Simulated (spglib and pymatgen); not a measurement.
```cif
data_Gd4S8
_chemical_formula_sum 'Gd4 S8'
_space_group_name_H-M_alt 'P21/c'
_space_group_IT_number 14
_space_group_name_Hall '-P 2ybc'
_cell_length_a 7.95801
_cell_length_b 3.95110
_cell_length_c 7.91221
_cell_angle_alpha 90.000
_cell_angle_beta 90.165
_cell_angle_gamma 90.000
loop_
_atom_site_label
_atom_site_type_symbol
_atom_site_symmetry_multiplicity
_atom_site_Wyckoff_symbol
_atom_site_fract_x
_atom_site_fract_y
_atom_site_fract_z
_atom_site_occupancy
Gd1 Gd 4 e 0.27599 0.21240 0.12928 1
S1 S 4 e 0.00330 0.65769 0.10912 1
S2 S 4 e 0.63213 0.23821 0.12562 1
```

Problem. List the strongest reflections for Cu Kα radiation (λ = 1.54184 Å).

Solution. Simulated powder pattern, Cu Kα, λ = 1.54184 Å (kinematic, ideal powder, no thermal factors, no anomalous dispersion; the 30 strongest lines at most, above 1 %, up to 2θ = 90°):

| 2θ (°) | d (Å) | I/Imax (%) | hkl |
|---|---|---|---|
| 22.34 | 3.979 | 39 | (200) |
| 25.11 | 3.547 | 42 | (-1 0 2) |
| 25.17 | 3.539 | 100 | (110)+(102) |
| 27.63 | 3.229 | 7.1 | (111) |
| 32.01 | 2.796 | 61 | (012) |
| 33.79 | 2.653 | 19 | (300) |
| 33.97 | 2.639 | 9.3 | (-1 1 2) |
| 34.01 | 2.636 | 14 | (112) |
| 39.35 | 2.290 | 43 | (-2 1 2) |
| 39.43 | 2.285 | 41 | (212) |
| 40.91 | 2.206 | 15 | (-3 0 2) |
| 40.98 | 2.202 | 30 | (310) |
| 41.02 | 2.200 | 16 | (302) |
| 45.60 | 1.989 | 7.2 | (400) |
| 45.88 | 1.978 | 21 | (004) |
| 45.94 | 1.976 | 15 | (020) |
| 47.29 | 1.922 | 5.0 | (312) |
| 51.54 | 1.773 | 5.2 | (-2 0 4) |
| 51.66 | 1.769 | 9.6 | (220) |
| 53.01 | 1.728 | 8.4 | (-1 1 4) |
| 53.07 | 1.726 | 19 | (114)+(-1 2 2) |
| 53.09 | 1.725 | 7.3 | (122) |
| 62.96 | 1.476 | 5.7 | (510) |
| 63.10 | 1.473 | 10 | (-3 1 4) |
| 63.18 | 1.472 | 7.0 | (-3 2 2) |
| 63.26 | 1.470 | 13 | (322)+(314) |
| 66.94 | 1.398 | 9.4 | (024) |
| 75.63 | 1.257 | 5.2 | (610) |
| 76.09 | 1.251 | 5.2 | (016) |
| 80.41 | 1.194 | 5.3 | (-2 1 6) |

Structure: Materials Project mp-1095479, relaxed with DFT. (spglib and pymatgen; tolerance 0.01 Å.)
